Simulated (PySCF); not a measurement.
Gas-phase reaction: InH₂Cl + InCl → 2 Cl + 2 InH

Computed with PySCF and rigid-rotor harmonic-oscillator thermochemistry at 1 bar. † marks an energy on the PBE0/def2-TZVP geometry and frequencies. MP2 and CCSD(T) freeze the core. Open shells (unrestricted): Cl (multiplicity 2); the rest are closed-shell singlets. Spin-orbit splitting is ignored; it lowers the true energy and changes the entropy of Cl. In: scalar-relativistic def2 core potential, no spin-orbit coupling. InH₂Cl, InH: computed as isolated molecules; such fragments, hydroxides, amides, oligomers or adducts are transient or little studied in the gas. MP2 isn't extrapolated to the basis-set limit. CCSD(T) isn't extrapolated to the basis-set limit.

```
level               ΔH°(298 K), kJ
------------------  --------------
CCSD(T)/def2-SVP†              668
HF/def2-TZVP†                  ___
M06-2X/def2-TZVP†              ___
MP2/def2-SVP†                  713
MP2/def2-TZVPP†                759
PBE0/def2-QZVP†                742
r2SCAN/def2-TZVP†              ___
LDA/def2-TZVP†                 851
ωB97X-V/def2-TZVP†             ___
```

### Question
What belongs in the gaps?

### Answer

- HF/def2-TZVP†, ΔH°(298 K), kJ: 582
- M06-2X/def2-TZVP†, ΔH°(298 K), kJ: 757
- r2SCAN/def2-TZVP†, ΔH°(298 K), kJ: 761
- ωB97X-V/def2-TZVP†, ΔH°(298 K), kJ: 752
